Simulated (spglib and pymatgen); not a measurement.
PrPbAu in P6₃/mmc

```cif
data_Au2Pb2Pr2
_chemical_formula_sum 'Pr2 Pb2 Au2'
_space_group_name_H-M_alt 'P63/mmc'
_space_group_IT_number 194
_space_group_name_Hall '-P 6c 2c'
_cell_length_a 4.90745
_cell_length_b 4.90745
_cell_length_c 7.79382
_cell_angle_alpha 90.000
_cell_angle_beta 90.000
_cell_angle_gamma 120.000
loop_
_atom_site_label
_atom_site_type_symbol
_atom_site_symmetry_multiplicity
_atom_site_Wyckoff_symbol
_atom_site_fract_x
_atom_site_fract_y
_atom_site_fract_z
_atom_site_occupancy
Pr1 Pr 2 a 0.00000 0.00000 0.00000 1
Pb1 Pb 2 d 0.66667 0.33333 0.25000 1
Au1 Au 2 c 0.33333 0.66667 0.25000 1
```

Problem. How many optical modes are there at Γ, of which symmetry, and which show in IR and Raman spectra?

Solution. Point group 6/mmm, 6 atoms in the primitive cell, 18 modes. Γ = 2B1g + 2E2g + 3A2u + B2u + 3E1u + E2u. Acoustic: A2u + E1u. IR active: 2A2u + 2E1u. Raman active: 2E2g. Silent: 2B1g + B2u + E2u. (Labels as in phonopy's character tables, standard setting.)

Problem. State what symmetry allows for the dielectric, piezoelectric and elastic tensors.

Solution. 
- Point group: 6/mmm
- Centre of inversion: yes
- Chiral (Sohncke) group: no
- Spontaneous polarisation: forbidden
- Dielectric tensor: 2 independent; non-zero ε11, ε22, ε33
- Piezoelectric tensor: all zero
- Elastic tensor: 5 independent; non-zero C11, C12, C13, C22, C23, C33, C44, C55, C66

(Cartesian frame: a along x, b in the xy plane; Voigt indices.)

Coordinates from mp-1018896 of the Materials Project (computed, not measured). Worked out with spglib and pymatgen to 0.01 Å.
